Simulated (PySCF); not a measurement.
Gas-phase reaction: 4 GaH + N2 + 2 NH2 ⇌ 4 GaNH2

Energies from PySCF, thermal terms from the rigid-rotor harmonic-oscillator model, ideal gas at 1 bar. † marks an energy on the PBE0/def2-TZVP geometry and frequencies; other levels use their own. CCSD(T) freezes the core. 6-31G* has spherical d functions here. Open shells (unrestricted): NH2 (multiplicity 2); the rest are closed-shell singlets. B3LYP is the form with VWN-RPA correlation. Ga: all electrons, no relativistic terms. GaH, GaNH2: computed as isolated molecules; such fragments, hydroxides, amides, oligomers or adducts are transient or little studied in the gas. CCSD(T) isn't extrapolated to the basis-set limit; its ΔH°(298 K) is -753.3 kJ in def2-SVP and -820.9 kJ in def2-TZVPP. The harmonic model lacks anharmonicity and excited electronic states, which grow with temperature; levels with a mode under 35 cm⁻¹ are left out.

ΔH° and ΔS° at 298 K: B3LYP/6-31G* -765 kJ, -372 J/K; B3LYP/def2-TZVP† -802 kJ, -374 J/K; CCSD(T)/def2-TZVPP† -821 kJ, -374 J/K.

Task: With the heat capacities included, give log10 K (1 bar) at 500, 1000, 1400, 1600, 1800 K from B3LYP/6-31G*, B3LYP/def2-TZVP†, CCSD(T)/def2-TZVPP†.

Result: 
```tsv
T (K)	B3LYP/6-31G*	B3LYP/def2-TZVP†	CCSD(T)/def2-TZVPP†
500	60.5	64.2	66.2
1000	20.5	22.3	23.3
1400	9.1	10.4	11.1
1600	5.6	6.7	7.3
1800	2.9	3.8	4.4
```
